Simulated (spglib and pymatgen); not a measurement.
Consider the following.

```
CELL_PARAMETERS angstrom
     11.19218     0.00000     0.00000
      0.00000    11.25481     0.00000
      0.00000     0.00000     7.51407
ATOMIC_POSITIONS crystal
  Cu 0.69229 0.75000 0.00000
  Cu 0.30771 0.25000 0.00000
  Cu 0.30771 0.25000 0.50000
  Cu 0.69229 0.75000 0.50000
  As 0.25150 0.78768 0.25000
  As 0.74850 0.21232 0.75000
  As 0.25150 0.71232 0.75000
  As 0.74850 0.28768 0.25000
  As 0.36194 0.55286 0.58317
  As 0.63806 0.44714 0.41683
  As 0.63806 0.44714 0.08317
  As 0.36194 0.55286 0.91683
  As 0.36194 0.94714 0.41683
  As 0.63806 0.05286 0.58317
  As 0.63806 0.05286 0.91683
  As 0.36194 0.94714 0.08317
  As 0.92385 0.55989 0.25000
  As 0.07615 0.44011 0.75000
  As 0.92385 0.94011 0.75000
  As 0.07615 0.05989 0.25000
  S  0.20974 0.42543 0.98213
  S  0.79026 0.57457 0.01787
  S  0.79026 0.57457 0.48213
  S  0.20974 0.42543 0.51787
  S  0.20974 0.07457 0.01787
  S  0.79026 0.92543 0.98213
  S  0.79026 0.92543 0.51787
  S  0.20974 0.07457 0.48213
  S  0.06292 0.85982 0.25000
  S  0.93708 0.14018 0.75000
  S  0.06292 0.64018 0.75000
  S  0.93708 0.35982 0.25000
  Cl 0.56061 0.77076 0.25000
  Cl 0.43939 0.22924 0.75000
  Cl 0.56061 0.72924 0.75000
  Cl 0.43939 0.27076 0.25000
```

Problem. Determine the space group and list the independent atoms.

Solution. Orthorhombic, point group mmm, Pearson symbol oP36; the primitive cell holds 36 atoms. Sites, in one of the equivalent choices of origin:

Space group Pbcm (No. 57); a = 11.1922 Å, b = 11.2548 Å, c = 7.5141 Å, α = β = γ = 90.00°

```csv
atom,site,symmetry,x,y,z
Cu,4c,2..,0.3077,0.2500,0.0000
As,4d,..m,0.7485,0.2877,0.2500
As,8e,1,0.6381,0.4471,0.0832
As,4d,..m,0.0762,0.0599,0.2500
S,8e,1,0.2097,0.0746,0.0179
S,4d,..m,0.0629,0.8598,0.2500
Cl,4d,..m,0.4394,0.2708,0.2500
```

The structure is the DFT-relaxed one (GGA, GGA+U or r2SCAN) of Materials Project entry mp-558199. Worked out with spglib and pymatgen to 0.01 Å.
